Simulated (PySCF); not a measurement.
Gas-phase reaction: 2 InHCl2 → InH2Cl + InCl3

Computed with PySCF and rigid-rotor harmonic-oscillator thermochemistry at 1 bar. † marks an energy on the PBE0/def2-TZVP geometry and frequencies; other levels use their own. MP2 and CCSD(T) freeze the core. All species are closed-shell singlets. In: scalar-relativistic def2 core potential, no spin-orbit coupling. InHCl2, InH2Cl: computed as isolated molecules; such fragments, hydroxides, amides, oligomers or adducts are transient or little studied in the gas. MP2 isn't extrapolated to the basis-set limit. CCSD(T) isn't extrapolated to the basis-set limit.

```csv
level,"ΔH°(298 K), kJ"
CCSD(T)/def2-SVP†,___
CCSD(T)/def2-TZVPP†,18
MP2/def2-SVP†,14
MP2/def2-TZVPP†,___
PBE/def2-TZVP†,20
PBE0/def2-SVP†,20
PBE0/def2-TZVP,___
ωB97M-V/def2-TZVP†,19
ωB97X-V/def2-TZVP†,___
```

Q: Complete the blanks.

A: 
- CCSD(T)/def2-SVP†, ΔH°(298 K), kJ: 14
- MP2/def2-TZVPP†, ΔH°(298 K), kJ: 18
- PBE0/def2-TZVP, ΔH°(298 K), kJ: 19
- ωB97X-V/def2-TZVP†, ΔH°(298 K), kJ: 19
